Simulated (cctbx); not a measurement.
# Solving a structure by charge flipping

Cell a = 7.3280 Å, b = 7.3280 Å, c = 7.3280 Å, α = 90.00°, β = 90.00°, γ = 90.00°; space group Fm-3m (no. 225); content Yb4 Mg12.

Simulated single-crystal data (cctbx): synchrotron X-rays, λ = 0.6889 Å, to d = 0.77 Å, 70 % of the full sphere, strongest reflection 5000 counts, noise from counting, a 3 % proportional error and a noise floor of 8 counts (s.d.); no absorption.

1 earlier start (other random phases, and plain and normalised amplitudes in turn) led nowhere (symmetry correlation 0.92).

Charge flipping in P1 on normalised amplitudes to 0.9 Å, δ = 1 σ, 30 % of the reflections treated as weak, 400 cycles:

```text
cycle      R  skewness
    0  0.428     0.22
   33  0.333     4.93
   66  0.357     4.00
   99  0.348     4.66
  132  0.351     4.81
  165  0.322     5.23
  198  0.350     4.97
  231  0.346     5.08
  264  0.365     4.57
  297  0.344     4.25
  330  0.354     4.43
  363  0.339     4.34
  396  0.335     4.21
origin shift          correlation  skewness
 0.438  0.207  0.336      0.891      3.53
 0.173  0.465  0.097      0.887      5.38
 0.016  0.078  0.384      0.888      2.99
 0.266  0.327  0.144      0.847      7.67
taken: symmetry correlation 0.887, skewness 5.38
peak      x       y       z  mult  height/sigma
Q1    0.0000  0.0000  0.0000    4     17.6
Q2    0.2500  0.2500  0.2500    8      6.2
Q3    0.1007  0.1007  0.1007   32      2.2
Q4    0.0000  0.0000  0.3132   24      1.5
Q5    0.0000  0.0000  0.5000    4      1.1
Q6    0.1507  0.1507  0.2615   96     -0.1
Q7    0.0789  0.2500  0.2500   48     -0.3
```

The origin is taken among those within 0.04 of the best correlation, by the skewness of the map.

It took 1.5 s on 1 thread of Arm Neoverse N1, on a shared host, peak memory 0.07 GiB.

Q: Assign the peaks.

Heights go roughly as Z and multiplicities must add up to the content. First model: Q1 = Yb1 (4 in the cell, height 17.6), Q2 = Mg1 (8 in the cell, height 6.2) and Q5 = Mg2 (4 in the cell, height 1.1). Against the true structure, Q1 is Yb, Q2 is Mg and Q5 is Mg; the other peaks are not atoms.

Least squares on F², isotropic:

```text
Rint 0.036, 39 unique reflections to 0.78 A
cycle     R1     wR2    GooF  max shift (A)
   1  0.1011  0.2190  18.167   0.00000
   2  0.0056  0.0117   0.968   0.00000
final R1 0.0056 wR2 0.0117 GooF 0.968  parameters 3  data/parameter 13.0
atom        x        y        z      Ueq    occ   su(xyz)  su(Uiso or U11)
Yb1    0.00000  0.00000  0.00000   0.0076  1.000  0.00000  0.0001
Mg1    0.25000  0.25000  0.25000   0.0161  1.000  0.00000  0.0004
Mg2    0.00000  0.00000  0.50000   0.0141  1.000  0.00000  0.0005
difference map: max 0.24 min -0.22 rms 0.07
Q1    0.0000  0.2500  0.2500   24    0.24  1.83 A from Mg1
Q2    0.0000  0.0000  0.1005   24    0.20  0.74 A from Yb1
Q3    0.1357  0.1357  0.2177   96    0.16  1.21 A from Mg1
Q4    0.0703  0.0703  0.0703   32    0.15  0.89 A from Yb1
Q5    0.0000  0.0000  0.0000    4    0.15  0.00 A from Yb1
```

Anisotropic refinement:

```text
Rint 0.036, 39 unique reflections to 0.78 A
cycle     R1     wR2    GooF  max shift (A)
   1  0.0056  0.0117   0.970   0.00000
final R1 0.0056 wR2 0.0117 GooF 0.968  parameters 3  data/parameter 13.0
atom        x        y        z      Ueq    occ   su(xyz)  su(Uiso or U11)
Yb1    0.00000  0.00000  0.00000   0.0076  1.000  0.00000  0.0001
Mg1    0.25000  0.25000  0.25000   0.0161  1.000  0.00000  0.0004
Mg2    0.00000  0.00000  0.50000   0.0141  1.000  0.00000  0.0005
difference map: max 0.24 min -0.22 rms 0.07
Q1    0.0000  0.2500  0.2500   24    0.24  1.83 A from Mg1
Q2    0.0000  0.0000  0.1005   24    0.20  0.74 A from Yb1
Q3    0.1357  0.1357  0.2177   96    0.16  1.21 A from Mg1
Q4    0.0703  0.0703  0.0703   32    0.15  0.89 A from Yb1
Q5    0.0000  0.0000  0.0000    4    0.15  0.00 A from Yb1
Q6    0.1571  0.1571  0.3429   32    0.12  1.18 A from Mg1
```

**Reading.** The refinement ends at R1 = 0.0056, wR2 = 0.0117, GooF = 0.97, with difference density between -0.22 and 0.24 e/Å³. Every site matches the true model in element, within 0.001 Å r.m.s., up to an allowed shift of origin.

True model:

```
atom  mult.    x    y    z  Ueq (Å²)
 Yb1      4    0    0    0    0.0078
 Mg1      8  1/4  1/4  3/4    0.0164
 Mg2      4  1/2    0    0    0.0144
```

The model is made up (kin elements in a known structure type, no relaxation), so it says nothing on whether the phase exists.

[Middle refinement cycles are left out of these outputs.]

[Logs are printed without paths, hosts, clocks, repeated set-up lines and the standing remarks that a program may print on its own settings, such as how far it seeks lower states.]
